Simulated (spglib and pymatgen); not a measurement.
```cif
data_I8Nb4Se8
_chemical_formula_sum 'Nb4 Se8 I8'
_space_group_name_H-M_alt 'C2/m'
_space_group_IT_number 12
_space_group_name_Hall '-C 2y'
_cell_length_a 7.26192
_cell_length_b 12.15279
_cell_length_c 7.92057
_cell_angle_alpha 90.000
_cell_angle_beta 110.949
_cell_angle_gamma 90.000
loop_
_atom_site_label
_atom_site_type_symbol
_atom_site_symmetry_multiplicity
_atom_site_Wyckoff_symbol
_atom_site_fract_x
_atom_site_fract_y
_atom_site_fract_z
_atom_site_occupancy
Nb1 Nb 4 g 0.00000 0.12120 0.00000 1
Se1 Se 4 i 0.13188 0.00000 0.29702 1
Se2 Se 4 i 0.32026 0.00000 0.11873 1
I1 I 8 j 0.27175 0.29642 0.22488 1
```

### Question
Do the factor-group analysis of the Γ-point phonons.

### Answer
Point group 2/m, 10 atoms in the primitive cell, 30 modes. Γ = 8Ag + 7Bg + 6Au + 9Bu. Acoustic: Au + 2Bu. IR active: 5Au + 7Bu. Raman active: 8Ag + 7Bg. Silent: none. (Labels as in phonopy's character tables, standard setting.)

The structure is the DFT-relaxed one (GGA, GGA+U or r2SCAN) of Materials Project entry mp-1205627. By spglib and pymatgen, symprec 0.01 Å.
